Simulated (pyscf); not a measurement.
Structures and frequencies: ωB97X-D3(BJ)/def2-SVP in PySCF.

Problem. For `[OH][B]([OH])[OH]` + `[CH2]=[C]([CH3])[CH3]` -> `[CH3][C]([CH3])([CH3])[O][B]([OH])[OH]`, an addition across a multiple bond or ene-type step (singlet surface; H–O broken, C–O, C–H formed), PBE/def2-TZVP gives ΔE‡ = 179.0 kJ/mol and ΔE = -51.1 kJ/mol (zero: the separated reactants). In which direction and how far do PBE0-D3(BJ)/def2-TZVP, M06-2X/def2-TZVP, ωB97M-D3(BJ)/def2-TZVP move these?

Solution. PBE0-D3(BJ): ΔE‡ = 188.7 kJ/mol, ΔE = -74.1 kJ/mol; M06-2X: ΔE‡ = 210.7 kJ/mol, ΔE = -72.9 kJ/mol; ωB97M-D3(BJ): ΔE‡ = 199.3 kJ/mol, ΔE = -66.5 kJ/mol. PBE's barrier lies under all of them, by 9.6 to 31.6 kJ/mol. Its reaction energy lies over all of them, by 15.3 to 22.9 kJ/mol. Low barriers are usual for a GGA, whose delocalisation error favours stretched bonds. On the reactant side the descent ends in a complex (not fully relaxed), 22.9 kJ/mol under the separated species and 222.1 kJ/mol under the saddle at ωB97X-D3(BJ)/def2-TZVP. This is the saddle that the search found; another between the same sides may lie lower.
